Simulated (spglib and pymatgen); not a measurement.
**Na2WO4: a form to analyse**

This cell was written in a non-standard basis with a shifted origin.

```
CELL_PARAMETERS angstrom
     -9.07488     0.00000     0.00000
      4.53744     0.00000     4.53744
      9.07488     4.53744     4.53744
ATOMIC_POSITIONS crystal
  Na 0.11376 0.98868 0.36322
  Na 0.61376 0.48868 0.86322
  Na 0.61376 0.48868 0.36322
  Na 0.61376 0.98868 0.86322
  O  0.87465 0.53224 0.84144
  O  0.89643 0.98868 0.88500
  O  0.33109 0.98868 0.84144
  O  0.87465 0.44512 0.38500
  O  0.35287 0.98868 0.34144
  O  0.35287 0.53224 0.34144
  O  0.87465 0.98868 0.38500
  O  0.35287 0.44512 0.88500
  W  0.23876 0.98868 0.11322
  W  0.98876 0.98868 0.61322
```

Problem. Determine the space group and list the independent atoms.

Solution. Cubic, point group m-3m, Pearson symbol cF56, spinel structure; the primitive cell holds 14 atoms. Sites, in one of the equivalent choices of origin:

Space group Fd-3m, origin choice 1 (No. 227); a = b = c = 9.0749 Å, α = β = γ = 90.00°

```tsv
atom	site	symmetry	x	y	z
Na	16d	.-3m	0.6250	0.6250	0.6250
W	8a	-43m	0.0000	0.0000	0.0000
O	32e	.3m	0.3641	0.3641	0.3641
```

Structure: Materials Project mp-18803, relaxed with DFT. Worked out with spglib and pymatgen to 0.01 Å.
